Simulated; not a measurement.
# Sr on Pb(110): change of the work function, part 4 of 5

Aim: the work function of Pb(110) at several coverages of Sr (hollow site), and the dipole that each adsorbate carries.

unnamed code; plane-wave DFT, PBE, unnamed-code PAW (the session's first sound run).

So far, work function, upper face (eV): step 2 (the clean slab) 3.70; step 3 (21 atoms, coverage 0.25 ML, cell 2x2) 2.58; step 4 (22 atoms, coverage 0.5 ML, cell 2x2) 2.26; step 5 (6 atoms, coverage 1 ML, cell 1x1) 2.63.

## Step 7: The 0.25 ML cell at another level of theory, cutoff 420 eV, functional revpbe

This step: plane-wave DFT, revPBE, unnamed-code PAW (unnamed code).

System of this step: Sr/Pb(110). The cell holds 21 atoms: 20 Pb and 1 Sr. Cell: a = 9.900 Å, b = 7.000 Å, c = 26.843 Å, α = 90.0°, β = 90.0°, γ = 90.0°. Vacuum lies along c.

The geometry is kept and the functional is revPBE.

The input, input.yaml:

```yaml
crystal:
  lattice:
    - [9.9, 0.0, 0.0]
    - [0.0, 7.0003571338, 0.0]
    - [0.0, 0.0, 26.8434684595]
  atoms:
    - { symbol: Pb, position: [0.0, 0.0, 0.3352770903] }
    - { symbol: Pb, position: [0.25, 0.25, 0.4004731841] }
    - { symbol: Pb, position: [-0.0011710174, -0.0045262909, 0.4639210868] }
    - { symbol: Pb, position: [0.25, 0.25, 0.5263552995] }
    - { symbol: Pb, position: [-0.0031860937, -0.0007622973, 0.5933529593] }
    - { symbol: Pb, position: [0.0, 0.5, 0.3352770903] }
    - { symbol: Pb, position: [0.25, 0.75, 0.4004731841] }
    - { symbol: Pb, position: [-0.0011710174, 0.5045262909, 0.4639210868] }
    - { symbol: Pb, position: [0.25, 0.75, 0.5380645513] }
    - { symbol: Pb, position: [-0.0031860937, 0.5007622973, 0.5933529593] }
    - { symbol: Pb, position: [0.5, 0.0, 0.3352770903] }
    - { symbol: Pb, position: [0.75, 0.25, 0.4004731841] }
    - { symbol: Pb, position: [0.5011710174, -0.0045262909, 0.4639210868] }
    - { symbol: Pb, position: [0.75, 0.25, 0.5350188896] }
    - { symbol: Pb, position: [0.5031860937, -0.0007622973, 0.5933529593] }
    - { symbol: Pb, position: [0.5, 0.5, 0.3352770903] }
    - { symbol: Pb, position: [0.75, 0.75, 0.4004731841] }
    - { symbol: Pb, position: [0.5011710174, 0.5045262909, 0.4639210868] }
    - { symbol: Pb, position: [0.75, 0.75, 0.5383822657] }
    - { symbol: Pb, position: [0.5031860937, 0.5007622973, 0.5933529593] }
    - { symbol: Sr, position: [0.25, 0.25, 0.6542325745] }
kpoints:
  mp_grid: { grid: [3, 5, 1] }
hamiltonian:
  xc: revpbe
scf:
  occupations: { method: fermi_dirac, width: 0.1 }
  convergence: { dr2_threshold: 1.0e-08 }
efield:
  axis: 3
  dipole_correction: true
  ramp_position: 0.97
  ramp_width: 0.06
output:
  write_potential: true
  write_density: true
  volumetric_format: npy
```

Run with:

```sh
dft run input.yaml --threads 4 --pin off --max-ram 12288MiB --backend cpu --events-out ev --progress --plain --runs-dir out
```

Numbers of over 12 decimals in the logs are rounded to 6 here.

Log:

```text
[...]
Crystal: 21 atoms, lattice volume = 1860.347 Å³
Basis set: ecut = 420 eV, 36403 PW (Γ)
Bands: 174, of which v1, the nominal top of the filled ones, is band 145 counted from 1 (144 counted from 0)
Symmetry: 4 space group operations
[...]
k-points: 6 of 15
[...]
SCF iter   1: F=—  HF=-241892.673814 eV  |F-HF|=—  |Δ(HF+E_count)|=         —  Δρ=1.26e-3  dr2=1.87e-1  ethr=1.77e-3  p=0.491 e·Å  D=4.78e-2 V/Å  ΔV_dip=-1.28 eV  dr2_dipole=6.62e-2  V_vac-E_F(+/−)=2.23/3.51 eV  ⟨swp⟩=10.7  Hψ=4909  notcnv=0
[...]
SCF iter   9: F=-241892.683712 eV  HF=-241892.683712 eV  |F-HF|=4.89e-9  |Δ(HF+E_count)|=   3.55e-8  Δρ=3.92e-7  dr2=6.79e-9  ethr=3.45e-12  p=0.420 e·Å  D=4.08e-2 V/Å  ΔV_dip=-1.10 eV  dr2_dipole=5.35e-10  V_vac-E_F(+/−)=2.44/3.54 eV  ⟨swp⟩=7.8  Hψ=5384  notcnv=0
SCF 1 converged in 9 iterations: F = -241892.683712 eV  dr2 = 6.79e-9
[...]
SCF converged after 9 iterations
Free energy (F): -241892.683712 eV
[...]
Internal energy: -241892.364835 eV  (E = F + TS)
E sigma→0 (E₀):  -241892.524274 eV
Entropy (-TS):   -0.318878 eV (-15.185 meV/atom)
Fermi energy:    1.822926 eV
Dipole field:    D = 0.040823 V/Å  (p = 0.419696 e·Å, saw-weighted, corrected)
Work function:   Φ+ = 2.4423 eV   Φ− = 3.5381 eV
[...]
--- Band table (eV; the first three rows and the last of 6) ---
  k-point 0: bands = [... 141 lower, 0.9249, 1.1613, 1.5164, 1.9450, 2.1087, 2.2487, 2.2667, 2.4007, ... 25 higher]
  k-point 1: bands = [... 141 lower, 0.9990, 1.0455, 1.3659, 1.9098, 1.9870, 2.1726, 2.3405, 2.3733, ... 25 higher]
  k-point 2: bands = [... 141 lower, 1.3009, 1.3952, 1.6146, 1.6423, 1.9064, 2.0690, 2.1704, 2.2100, ... 25 higher]
  k-point 5: bands = [... 141 lower, 1.3793, 1.4789, 1.5101, 1.7180, 1.9138, 2.1088, 2.1510, 2.3260, ... 25 higher]
```

It took 1.9 min on 4 threads of Arm Neoverse V1, shared host; peak memory 6.2 GiB; 7.6 min of CPU time.

This step gave:

| Quantity | Value |
| --- | --- |
| energy at zero smearing | -241892.5243 eV |
| work function, upper face | 2.442 eV |
| work function, lower face | 3.538 eV |
| dipole along the normal | 0.4197 e·Å |
| step between the vacuum levels | -1.096 eV |

The work function comes to 2.44 eV, -0.14 eV from the first level.

## Step 8: The 0.25 ML cell at another level of theory

This step: plane-wave DFT, PBE, JTH PAW (unnamed code).

The geometry is kept and the functional is PBE; other changes against the main runs: JTH PAW files and cutoff 420 → n/a.

input.yaml: that of step 7 with these lines changed.

```diff
@@ -30,3 +30,4 @@
 hamiltonian:
-  xc: revpbe
+  xc: pbe
+  pseudopotentials: { kind: paw, source: jth }
 scf:
```

Log:

```text
Warning: <dir> the checks of this Pb dataset prove no rule for summing its radial tables, as where they were carried onto another mesh than they were made on, and Gregory's rule is taken, under which a leading mesh point left out moves its sums only by what lay on the interval it spanned. That does not make them correct, and they differ from Quantum ESPRESSO's on this file; a re-export a fraction of a mesh step off can move them. hamiltonian.pseudopotentials.radial_quadrature: simpson_from_first_knot sums it by `pw.x`'s rule; on a PAW file no value gives `pw.x`'s numbers. What more to know: hamiltonian.pseudopotentials.radial_quadrature, in the input reference
Warning: <dir> the checks of this Sr dataset prove no rule for summing its radial tables, as where they were carried onto another mesh than they were made on, and Gregory's rule is taken, under which a leading mesh point left out moves its sums only by what lay on the interval it spanned. That does not make them correct, and they differ from Quantum ESPRESSO's on this file; a re-export a fraction of a mesh step off can move them. hamiltonian.pseudopotentials.radial_quadrature: simpson_from_first_knot sums it by `pw.x`'s rule; on a PAW file no value gives `pw.x`'s numbers. What more to know: hamiltonian.pseudopotentials.radial_quadrature, in the input reference
Engine: dft, aarch64-unknown-linux-gnu
Pseudopotentials: kind: paw
Pseudopotential: Pb, paw, valence charge 14, recommended cutoff 1800 eV (normal), Pb.paw
Pseudopotential: Sr, paw, valence charge 10, recommended cutoff 690 eV (normal), Sr.paw
Functional definition: PBE
  parameter kappa = 0.804
  parameter beta = 0.066725
  exchange = pbe_x(kappa = kappa, mu = beta*pi^2/3)
  correlation = pbe_c(beta = beta)
name one with --spill-dir DIR, on a local disk that has 5.02 GiB free on top of a fifth of its size, which is kept free (a 1 TiB disk: 209.82 GiB free)
with nothing else changed it takes a maximum of at least 14.49 GiB, with nothing to spare, and 15.94 GiB leaves up to a tenth: --max-ram 15.94GiB where that set the maximum, else more of the term that did, and with no share typed, where 15.94 GiB is over 0.88 of the host's memory or its container's limit, a share of 0.88 or more that holds the maximum too (--max-ram-frac F), where one does; The budget is ten eleventh [...]
```

It took 3.8 s on 4 threads; peak memory 0.96 GiB.

The run ended with an error.

## Step 9: The 0.25 ML cell at another level of theory, cutoff 500 eV, functional r2SCAN

This step: plane-wave DFT, r2SCAN, unnamed-code PAW (unnamed code).

The geometry is kept and the functional is r2SCAN; other changes against the main runs: cutoff 420 → 500.

input.yaml: that of step 8 with these lines changed.

```diff
@@ -30,4 +30,3 @@
 hamiltonian:
-  xc: pbe
-  pseudopotentials: { kind: paw, source: jth }
+  xc: r2scan
 scf:
```

Log:

```text
[...]
Crystal: 21 atoms, lattice volume = 1860.347 Å³
Basis set: ecut = 500 eV, 47165 PW (Γ), exchange–correlation on 300×216×800 points (64 copies of the dense FFT grid, shifted against one another)
Bands: 174, of which v1, the nominal top of the filled ones, is band 145 counted from 1 (144 counted from 0)
Symmetry: 4 space group operations
[...]
k-point 0: bands = [... 141 lower, 0.7305, 0.9356, 1.3462, 1.8753, 2.0297, 2.1129, 2.1847, 2.2678, ... 25 higher]
  k-point 1: bands = [... 141 lower, 0.8277, 0.8630, 1.1797, 1.8116, 1.9270, 2.0148, 2.2460, 2.2597, ... 25 higher]
  k-point 2: bands = [... 141 lower, 1.1242, 1.1947, 1.5004, 1.5365, 1.7966, 2.0170, 2.0190, 2.0923, ... 25 higher]
  k-point 5: bands = [... 141 lower, 1.2044, 1.3174, 1.3559, 1.5598, 1.7723, 1.9777, 2.0428, 2.2271, ... 25 higher]
[key lines of the parts left out:]
SCF converged after 9 iterations
Free energy (F): -241969.798526 eV
Fermi energy:    1.692078 eV
Dipole field:    D = 0.047125 V/Å  (p = 0.484485 e·Å, saw-weighted, corrected)
Work function:   Φ+ = 2.4670 eV   Φ− = 3.7320 eV
```

It took 3.9 min on 4 threads; peak memory 10 GiB; 16 min of CPU time.

The work function comes to 2.47 eV, -0.12 eV from the first level.

## Step 10: The 0.25 ML cell at another level of theory, cutoff 420 eV, functional RPBE

This step: plane-wave DFT, RPBE, unnamed-code PAW (unnamed code).

The geometry is kept and the functional is RPBE.

input.yaml: that of step 9 with these lines changed.

```diff
@@ -30,3 +30,3 @@
 hamiltonian:
-  xc: r2scan
+  xc: rpbe
 scf:
```

Log:

```text
[...]
Crystal: 21 atoms, lattice volume = 1860.347 Å³
Basis set: ecut = 420 eV, 36403 PW (Γ)
Bands: 174, of which v1, the nominal top of the filled ones, is band 145 counted from 1 (144 counted from 0)
Symmetry: 4 space group operations
[...]
k-points: 6 of 15
[...]
k-point 0: bands = [... 141 lower, 0.9414, 1.1767, 1.5323, 1.9581, 2.1248, 2.2654, 2.2773, 2.4168, ... 25 higher]
  k-point 1: bands = [... 141 lower, 1.0166, 1.0623, 1.3816, 1.9271, 2.0002, 2.1888, 2.3520, 2.3900, ... 25 higher]
  k-point 2: bands = [... 141 lower, 1.3170, 1.4109, 1.6320, 1.6584, 1.9222, 2.0826, 2.1867, 2.2275, ... 25 higher]
  k-point 5: bands = [... 141 lower, 1.3958, 1.4957, 1.5272, 1.7341, 1.9303, 2.1258, 2.1684, 2.3424, ... 25 higher]
[key lines of the parts left out:]
SCF converged after 9 iterations
Free energy (F): -241982.454541 eV
Fermi energy:    1.838877 eV
Dipole field:    D = 0.040347 V/Å  (p = 0.414809 e·Å, saw-weighted, corrected)
Work function:   Φ+ = 2.4472 eV   Φ− = 3.5303 eV
```

Wall time 1.9 min (4 threads); peak memory 6.2 GiB; 7.4 min of CPU time.

The work function comes to 2.45 eV, -0.14 eV from the first level.

## Step 11: The series together

Times are for 4 threads of Arm Neoverse V1, shared host. The runs compared:

| no. | functional | work function, upper face (eV) | dipole along the normal (e·Å) | time | memory (GiB) |
| --- | --- | --- | --- | --- | --- |
| 1 | revpbe | 2.442 | 0.4197 | 1.9 min | 6.2 |
| 2 | r2scan | 2.467 | 0.4845 | 3.9 min | 10 |
| 3 | rpbe | 2.447 | 0.4148 | 1.9 min | 6.2 |

## Step 12: A changed input

This step: plane-wave DFT, PBE, unnamed-code PAW (unnamed code).

System of this step: Sr/Pb(110). The cell holds 6 atoms: 5 Pb and 1 Sr. Cell: a = 4.950 Å, b = 3.500 Å, c = 26.843 Å, α = 90.0°, β = 90.0°, γ = 90.0°. Vacuum lies along c.

A run with a changed input: it repeats the earlier run at 1 ML with kpoints.mp_grid.grid from [6, 9, 1] to [5, 7, 1] and scf.occupations.width from 0.1 to 0.025.

The input, input.yaml:

```yaml
crystal:
  lattice:
    - [4.95, 0.0, 0.0]
    - [0.0, 3.5001785669, 0.0]
    - [0.0, 0.0, 26.8434684595]
  atoms:
    - { symbol: Pb, position: [0.0, 0.0, 0.3352770903] }
    - { symbol: Pb, position: [0.5, 0.5, 0.4004731841] }
    - { symbol: Pb, position: [0.0, 0.0, 0.4658412512] }
    - { symbol: Pb, position: [0.5, 0.5, 0.5357128835] }
    - { symbol: Pb, position: [0.0, 0.0, 0.593731312] }
    - { symbol: Sr, position: [0.5, 0.5, 0.6647229097] }
kpoints:
  mp_grid: { grid: [5, 7, 1] }
hamiltonian:
  xc: pbe
scf:
  occupations: { method: fermi_dirac, width: 0.025 }
  convergence: { dr2_threshold: 1.0e-08 }
efield:
  axis: 3
  dipole_correction: true
  ramp_position: 0.97
  ramp_width: 0.06
relax:
  f_tol: 0.02
  max_steps: 60
  constraints: [{ sites: [0, 1] }]
output:
  bader: true
  write_potential: true
  write_density: true
  volumetric_format: npy
```

Log:

```text
[...]
Crystal: 6 atoms, lattice volume = 465.087 Å³
Basis set: ecut = 420 eV, 9071 PW (Γ), exchange–correlation on 72×48×360 points (8 copies of the dense FFT grid, shifted against one another)
Bands: 48, of which v1, the nominal top of the filled ones, is band 40 counted from 1 (39 counted from 0)
Symmetry: 4 space group operations
[...]
k-points: 12 of 35
[...]
SCF iter   1: F=—  HF=-63075.669695 eV  |F-HF|=—  |Δ(HF+E_count)|=         —  Δρ=1.42e-3  dr2=1.33e-1  ethr=1.77e-3  p=0.097 e·Å  D=3.77e-2 V/Å  ΔV_dip=-1.01 eV  dr2_dipole=7.59e-2  V_vac-E_F(+/−)=2.44/3.45 eV  ⟨swp⟩=13.2  Hψ=3182  notcnv=0  defer=2
[...]
SCF iter   9: F=-63075.667607 eV  HF=-63075.667607 eV  |F-HF|=5.78e-9  |Δ(HF+E_count)|=   1.49e-8  Δρ=6.13e-7  dr2=7.54e-9  ethr=1.25e-11  p=0.088 e·Å  D=3.41e-2 V/Å  ΔV_dip=-0.91 eV  dr2_dipole=2.63e-9  V_vac-E_F(+/−)=2.58/3.50 eV  ⟨swp⟩=11.0  Hψ=4472  notcnv=0
SCF 1 converged in 9 iterations: F = -63075.667607 eV  dr2 = 7.54e-9
[...]
relax step   1: F+E_penalty+E_count = -63075.66760749 eV  Δ(F+E_penalty+E_count) = +0.000e0 eV  max|allowed force component| = 4.711e-1 eV/Å  Δτ_max = 0.0000 Å  (9 SCF iters, accepted)
[...]
SCF iter   9: F=-63075.734022 eV  HF=-63075.734022 eV  |F-HF|=3.71e-10  |Δ(HF+E_count)|=   1.15e-8  Δρ=5.53e-7  dr2=2.31e-9  ethr=2.51e-12  p=0.089 e·Å  D=3.45e-2 V/Å  ΔV_dip=-0.93 eV  dr2_dipole=7.47e-11  V_vac-E_F(+/−)=2.55/3.48 eV  ⟨swp⟩=10.2  Hψ=4161  notcnv=0
SCF 2 converged in 9 iterations: F = -63075.734022 eV  dr2 = 2.31e-9
relax step   2: F+E_penalty+E_count = -63075.73402167 eV  Δ(F+E_penalty+E_count) = -6.641e-2 eV  max|allowed force component| = 8.691e-2 eV/Å  Δτ_max = 0.1911 Å  (9 SCF iters, accepted)
SCF iter   1: F=—  HF=-63075.738359 eV  |F-HF|=—  |Δ(HF+E_count)|=         —  Δρ=1.16e-3  dr2=5.67e-2  ethr=7.80e-4  p=0.089 e·Å  D=3.45e-2 V/Å  ΔV_dip=-0.93 eV  dr2_dipole=2.31e-2  V_vac-E_F(+/−)=2.58/3.51 eV  ⟨swp⟩=6.0  Hψ=1558  notcnv=0  defer=12
[...]
SCF iter   9: F=-63075.736578 eV  HF=-63075.736578 eV  |F-HF|=5.53e-10  |Δ(HF+E_count)|=   4.25e-9  Δρ=3.88e-7  dr2=1.26e-9  ethr=1.25e-11  p=0.092 e·Å  D=3.56e-2 V/Å  ΔV_dip=-0.96 eV  dr2_dipole=1.49e-10  V_vac-E_F(+/−)=2.54/3.50 eV  ⟨swp⟩=10.0  Hψ=4119  notcnv=0
SCF 3 converged in 9 iterations: F = -63075.736578 eV  dr2 = 1.26e-9
relax step   3: F+E_penalty+E_count = -63075.73657801 eV  Δ(F+E_penalty+E_count) = -2.556e-3 eV  max|allowed force component| = 3.594e-2 eV/Å  Δτ_max = 0.1082 Å  (9 SCF iters, accepted)
SCF iter   1: F=—  HF=-63075.737398 eV  |F-HF|=—  |Δ(HF+E_count)|=         —  Δρ=3.25e-4  dr2=6.79e-3  ethr=4.59e-5  p=0.092 e·Å  D=3.56e-2 V/Å  ΔV_dip=-0.96 eV  dr2_dipole=3.33e-3  V_vac-E_F(+/−)=2.54/3.49 eV  ⟨swp⟩=5.2  Hψ=1239  notcnv=0  defer=17
[...]
SCF iter   7: F=-63075.737221 eV  HF=-63075.737221 eV  |F-HF|=5.08e-9  |Δ(HF+E_count)|=   7.51e-9  Δρ=8.48e-7  dr2=4.33e-9  ethr=1.25e-11  p=0.092 e·Å  D=3.56e-2 V/Å  ΔV_dip=-0.96 eV  dr2_dipole=3.32e-11  V_vac-E_F(+/−)=2.54/3.50 eV  ⟨swp⟩=9.2  Hψ=4694  notcnv=0
SCF 4 converged in 7 iterations: F = -63075.737221 eV  dr2 = 4.33e-9
relax step   4: F+E_penalty+E_count = -63075.73722108 eV  Δ(F+E_penalty+E_count) = -6.431e-4 eV  max|allowed force component| = 6.098e-3 eV/Å  Δτ_max = 0.0231 Å  (7 SCF iters, accepted)
[...]
SCF converged after 7 iterations
Free energy (F): -63075.737221 eV
[...]
Internal energy: -63075.729863 eV  (E = F + TS)
E sigma→0 (E₀):  -63075.733542 eV
Entropy (-TS):   -0.007358 eV (-1.226 meV/atom)
Fermi energy:    2.519148 eV
Dipole field:    D = 0.035635 V/Å  (p = 0.091591 e·Å, saw-weighted, corrected)
Work function:   Φ+ = 2.5402 eV   Φ− = 3.4968 eV
[...]
--- Forces (eV/Å), atoms counted from 1 ---
  atom   1  Pb     0.00000000     0.00000000     0.26774195
  atom   2  Pb     0.00000000     0.00000000    -0.26345253
  atom   3  Pb     0.00000000     0.00000000     0.00105955
  atom   4  Pb     0.00000000     0.00000000    -0.00609826
  atom   5  Pb     0.00000000     0.00000000     0.00192608
  atom   6  Sr     0.00000000     0.00000000    -0.00119638
  max |Σ_I F_I| component: 1.96e-5 eV/Å
--- Band table (eV; the first three rows and the last of 12) ---
  k-point 0: bands = [... 36 lower, 0.7988, 1.0675, 1.8524, 2.4749, 2.5189, 3.0637, 3.2028, 4.6934, ... 4 higher]
  k-point 1: bands = [... 36 lower, 1.0658, 1.1705, 1.9881, 2.7089, 2.7211, 3.0338, 3.1899, 3.5050, ... 4 higher]
  k-point 2: bands = [... 36 lower, 0.9346, 1.3565, 1.7951, 1.9539, 2.4772, 3.1784, 3.1807, 3.3284, ... 4 higher]
  k-point 11: bands = [... 36 lower, -0.1190, 0.1348, 0.7494, 1.4252, 1.6276, 2.5861, 2.8510, 3.4717, ... 4 higher]
--- Relaxed structure (4 steps of the walk, 4 accepted, 0 SCFs on fresh bases) ---
  F+E_penalty+E_count = -63075.73722108 eV   max|allowed force component| = 6.098e-3 eV/Å
  atoms:
    - { symbol: Pb, position: [0.0, 0.0, 0.3352770903] }
    - { symbol: Pb, position: [0.5, 0.5, 0.4004731841] }
    - { symbol: Pb, position: [0.0, 0.0, 0.467091] }
    - { symbol: Pb, position: [0.5, 0.5, 0.536158] }
    - { symbol: Pb, position: [0.0, 0.0, 0.604147] }
    - { symbol: Sr, position: [0.5, 0.5, 0.671323] }
--- Bader charges: 6 sites ---
  site symbol  charge [e]  shift [e]
     0     Pb      0.0359     0.0000
     1     Pb     -0.0485     0.0000
     2     Pb      0.0163     0.0000
     3     Pb      0.0127     0.0000
     4     Pb     -0.8253     0.0000
     5     Sr      0.8089     0.0000
  estimated error of the sums over rays = 2.8e-4 e
```

Elapsed: 37 s, on 4 threads; peak memory 0.88 GiB.

| quantity | this run | earlier run | difference |
| --- | --- | --- | --- |
| work function, upper face (eV) | 2.540 | 2.626 | -0.086 |
| work function, lower face (eV) | 3.497 | 3.561 | -0.064 |
| dipole along the normal (e·Å) | 0.09159 | 0.08946 | 0.0021 |

What moves beyond 0.01 in its unit (for the dipole 0.5 % and 5e-5 e·Å): work function, upper face (-0.0863 eV), work function, lower face (-0.0641 eV) and dipole along the normal (+0.00213 e·Å).

The change shows in the results, which are not taken further.

(Part 4 of 5 ends here.)

[Logs are printed without paths, hosts, clocks, repeated set-up lines and the standing remarks that a program may print on its own settings, such as how far it seeks lower states.]

[Hosts, paths, dates, database ids (printed as entryN), source tags and the programs' standing remarks are cut or masked in the printed files.]

[Maps of the electrostatic potential energy from the unnamed code leave out the sawtooth potential of an applied field or a dipole correction, so their vacuum need not be flat; planar profiles and work functions include it.]
